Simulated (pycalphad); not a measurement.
Computed with pycalphad from the COST 507 light-alloy database (1999), at 1 atm. The data set is of 1999 and partly superseded. Phase fractions are per mole of atoms. Kinetics are ignored, which matters at the lower temperatures.

Task: Give the equilibrium state of W-16.11Ti (wt.%) at 277 °C.

Result: BCC_A2, fraction 0.678, with 4.4 Ti wt.%; HCP_A3, fraction 0.322, with >99.99 Ti wt.%.

Task: Give the equilibrium state of W-16.11Ti (wt.%) at 2602 °C.

Result: BCC_A2, fraction 0.506, with 4.6 Ti wt.%; LIQUID, fraction 0.494, with 37.9 Ti wt.%.

BCC_A2 is bcc; HCP_A3 is hcp.
